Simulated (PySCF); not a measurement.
Gas-phase reaction: 3 GeF2 + 2 SF3 → 3 GeF4 + S2

Computed with PySCF (xtb for GFN2) and rigid-rotor harmonic-oscillator thermochemistry at 1 bar. S°(298 K) at PBE0/def2-TZVP differs from the NASA 1993 table for SF3 (+10 J/mol/K); whether the harmonic model or the table's entry is off was not settled. † marks an energy on the PBE0/def2-TZVP geometry and frequencies; other levels use their own. 6-31G* has spherical d functions here. Open shells (unrestricted): SF3 (multiplicity 2), S2 (multiplicity 3); the rest are closed-shell singlets. GFN2 has no spin-polarisation term. B3LYP is the form with VWN-RPA correlation. Ge: all electrons, no relativistic terms. The harmonic model lacks anharmonicity and excited electronic states, which grow with temperature; levels with a mode under 35 cm⁻¹ are left out. Warning, point group unlike the PBE0 one: SF3 (GFN2-xTB).

ΔH° and ΔS° at 298 K: B3LYP/6-31G* -924 kJ, -268 J/K; B3LYP/def2-TZVP† -860 kJ, -269 J/K; GFN2-xTB 51 kJ, -232 J/K; HF/6-31G* -1228 kJ, -267 J/K.

**Question.** With the heat capacities included, give log10 K (1 bar) at 800, 1000, 1400, 1600, 1800 K from B3LYP/6-31G*, B3LYP/def2-TZVP†, GFN2-xTB, HF/6-31G*.

**Answer.** 
| T (K) | B3LYP/6-31G* | B3LYP/def2-TZVP† | GFN2-xTB | HF/6-31G* |
|---|---|---|---|---|
| 800 | 46.6 | 42.3 | -15.1 | 66.5 |
| 1000 | 34.6 | 31.2 | -14.3 | 50.6 |
| 1400 | 21.1 | 18.6 | -13.3 | 32.5 |
| 1600 | 16.8 | 14.7 | -13.0 | 26.8 |
| 1800 | 13.6 | 11.6 | -12.7 | 22.5 |
